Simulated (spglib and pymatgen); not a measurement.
**TiMnCr in Amm2**

Space group Amm2 (No. 38); a = 7.5317 Å, b = 5.0023 Å, c = 8.7900 Å, α = β = γ = 90.00°

```tsv
atom	site	symmetry	x	y	z
Ti	4c	.m.	0.1895	0.0000	0.6668
Ti	4c	.m.	0.3122	0.0000	0.3339
Mn	2a	mm2	0.0000	0.0000	0.1692
Mn	4e	m..	0.5000	0.2546	0.0854
Mn	2b	mm2	0.5000	0.5000	0.3301
Cr	4c	.m.	0.2474	0.0000	0.9996
Cr	4d	m..	0.0000	0.2415	0.4147
```

Task: Expand the sites to the full conventional cell.

Result: 24 atoms, in fractional coordinates:

```json
[
 {"atom": "Ti", "x": "0.1895", "y": "0.0000", "z": "0.6668"},
 {"atom": "Ti", "x": "0.1895", "y": "0.5000", "z": "0.1668"},
 {"atom": "Ti", "x": "0.8105", "y": "0.0000", "z": "0.6668"},
 {"atom": "Ti", "x": "0.8105", "y": "0.5000", "z": "0.1668"},
 {"atom": "Ti", "x": "0.3122", "y": "0.0000", "z": "0.3339"},
 {"atom": "Ti", "x": "0.3122", "y": "0.5000", "z": "0.8339"},
 {"atom": "Ti", "x": "0.6878", "y": "0.0000", "z": "0.3339"},
 {"atom": "Ti", "x": "0.6878", "y": "0.5000", "z": "0.8339"},
 {"atom": "Mn", "x": "0.0000", "y": "0.0000", "z": "0.1692"},
 {"atom": "Mn", "x": "0.0000", "y": "0.5000", "z": "0.6692"},
 {"atom": "Mn", "x": "0.5000", "y": "0.2454", "z": "0.5854"},
 {"atom": "Mn", "x": "0.5000", "y": "0.2546", "z": "0.0854"},
 {"atom": "Mn", "x": "0.5000", "y": "0.7454", "z": "0.0854"},
 {"atom": "Mn", "x": "0.5000", "y": "0.7546", "z": "0.5854"},
 {"atom": "Mn", "x": "0.5000", "y": "0.0000", "z": "0.8301"},
 {"atom": "Mn", "x": "0.5000", "y": "0.5000", "z": "0.3301"},
 {"atom": "Cr", "x": "0.2474", "y": "0.0000", "z": "0.9996"},
 {"atom": "Cr", "x": "0.2474", "y": "0.5000", "z": "0.4996"},
 {"atom": "Cr", "x": "0.7526", "y": "0.0000", "z": "0.9996"},
 {"atom": "Cr", "x": "0.7526", "y": "0.5000", "z": "0.4996"},
 {"atom": "Cr", "x": "0.0000", "y": "0.2415", "z": "0.4147"},
 {"atom": "Cr", "x": "0.0000", "y": "0.2585", "z": "0.9147"},
 {"atom": "Cr", "x": "0.0000", "y": "0.7415", "z": "0.9147"},
 {"atom": "Cr", "x": "0.0000", "y": "0.7585", "z": "0.4147"}
]
```

The structure is the DFT-relaxed one (GGA, GGA+U or r2SCAN) of Materials Project entry mp-1216946. Analysis: spglib and pymatgen, 0.01 Å.
